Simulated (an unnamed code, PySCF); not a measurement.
AlH2, SMILES [AlH2-] (connectivity only; charge and spin as stated), charge -1, multiplicity 1.

Geometry: B3LYP-D3(BJ)/def2-TZVPD.

Two levels are set side by side: PBE/def2-TZVPD (unnamed code) and EOM-CCSD/aug-cc-pVDZ (PySCF). PBE by ΔSCF, the other level by its IP root; same geometry, the bases differ. Differences are taken from unrounded values.

| quantity | EOM-CCSD |
|---|---|
| vertical ionisation energy (eV) | 1.34 |

Problem. What does PBE give, and how far is it from EOM-CCSD? (An estimate is asked for; the answer gives what the named calculation found.)

Solution. 
| quantity | PBE | PBE minus EOM-CCSD |
|---|---|---|
| vertical ionisation energy (eV) | 1.23 | -0.11 |
